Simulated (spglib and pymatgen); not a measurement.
**Nd7V(Se2O)4 structure problem**

This cell was written in a non-standard basis with a shifted origin.

```xyz
40
Lattice="-2.1098 -12.6386 6.7506 -10.6205 9.9338 -15.7933 15.0680 0.8527 6.3057" Properties=species:S:1:pos:R:3 pbc="T T T"
Nd     5.2011    -3.7248     1.6241
Nd    -3.1296     5.2356    -8.5612
Nd     2.0127     5.2366    -7.1633
Nd     1.2828    -3.2562     0.9538
Nd    -4.9545    -3.8426    -3.9766
Nd     2.4226    -9.1091     5.8881
Nd     2.2094     0.4405    -0.7564
Nd     2.9079     1.8831    -4.1294
Nd     9.4448     4.2643    -0.1575
Nd     7.3230     0.2697     0.7333
Nd    -2.6314    -0.7537    -4.0827
Nd    11.7380    -1.3437     5.5960
Nd     2.7075    -5.5488     3.7221
Nd    -1.7049     2.9429    -5.7929
O      3.0686    -3.4521     2.6117
O      2.5530    -0.1988    -3.0236
O     -2.9696    -2.8455    -2.9560
O      2.5475     2.5323    -1.8831
O      7.6746    -6.2956     5.4765
O     12.0929     0.7383     4.4903
O     -3.4907     3.1389    -7.4508
O      4.8614    -5.8035     2.7407
Se    -1.3173    -4.7095    -0.2835
Se    -5.9096     0.4100    -7.6701
Se     3.6279    -2.4170    -0.6045
Se    11.0180     2.9565     2.0711
Se    10.2887    -6.0462     7.5404
Se     5.0495     3.9801    -3.7193
Se     4.3572     6.5856    -6.0737
Se     5.4875    -0.7232     2.8310
Se    -4.8709     6.3894   -10.8293
Se     9.5964    -3.4407     5.1860
Se     4.4488    -6.7026     5.9902
Se    -0.0594    -1.5653    -1.3368
Se     0.8953     4.3963    -4.5556
Se     5.2730     0.6850    -1.2986
Se    -0.3627     1.2521    -3.5023
Se     9.3730    -0.1456     2.7653
V      6.2680    -6.0496     4.1086
V      0.9578    -1.0827    -3.7880
```

Problem. Reduce this cell to its standard setting and name the space group.

Solution. Orthorhombic, point group mmm, Pearson symbol oP40; the primitive cell holds 40 atoms. Sites, in one of the equivalent choices of origin:

Space group Pbam (No. 55); a = 14.483 Å, b = 15.848 Å, c = 4.048 Å, α = β = γ = 90.00°

```tsv
atom	site	symmetry	x	y	z
Nd	4g	..m	0.2093	0.1185	0.0000
Nd	4h	..m	0.0068	0.1890	0.5000
Nd	2c	..2/m	0.0000	0.5000	0.0000
Nd	4h	..m	0.2197	0.3362	0.5000
V	2a	..2/m	0.0000	0.0000	0.0000
Se	4h	..m	0.3818	0.4685	0.5000
Se	4g	..m	0.3440	0.2644	0.0000
Se	4h	..m	0.3542	0.0282	0.5000
Se	4g	..m	0.0698	0.3274	0.0000
O	4g	..m	0.0447	0.1179	0.0000
O	4h	..m	0.1725	0.1881	0.5000
```

Structure: Materials Project mp-704623, relaxed with DFT. (spglib and pymatgen; tolerance 0.01 Å.)
